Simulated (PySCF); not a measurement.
Gas-phase reaction: Ga2H6 + 6 F = Ga2F6 + 6 H

Energies from PySCF, thermal terms from the rigid-rotor harmonic-oscillator model, ideal gas at 1 bar. † marks an energy on the PBE0/def2-TZVP geometry and frequencies; other levels use their own. CCSD(T) freezes the core. 6-31G* has spherical d functions here. Open shells (unrestricted): F (multiplicity 2, electronic degeneracy 6), H (multiplicity 2); the rest are closed-shell singlets. Spin-orbit splitting is ignored; it lowers the true energy and changes the entropy of F. B3LYP is the form with VWN-RPA correlation. Ga: all electrons, no relativistic terms. Ga2H6, Ga2F6: computed as isolated molecules; such fragments, hydroxides, amides, oligomers or adducts are transient or little studied in the gas. CCSD(T) isn't extrapolated to the basis-set limit. The harmonic model lacks anharmonicity and excited electronic states, which grow with temperature; levels with a mode under 35 cm⁻¹ are left out. Soft modes under 120 cm⁻¹ make the harmonic entropy rough for Ga2F6.

```csv
level,"ΔE electronic, kJ","ΔH°(298 K), kJ","ΔS°(298 K), J/K","ΔG°(800 K), kJ"
B3LYP/6-31G*,-1214,-1272,-147,-1170
CCSD(T)/def2-SVP†,-1186,-1247,-143,-1149
M06-2X/def2-TZVP†,-1312,-1373,-143,-1274
PBE0/def2-SVP†,-1224,-1285,-143,-1187
r2SCAN/def2-TZVP†,-1229,-1290,-143,-1191
ωB97M-V/def2-TZVP†,-1206,-1267,-143,-1169
```
ΔH° is lowest at M06-2X/def2-TZVP† and highest at CCSD(T)/def2-SVP†. No reference value is set beside these.
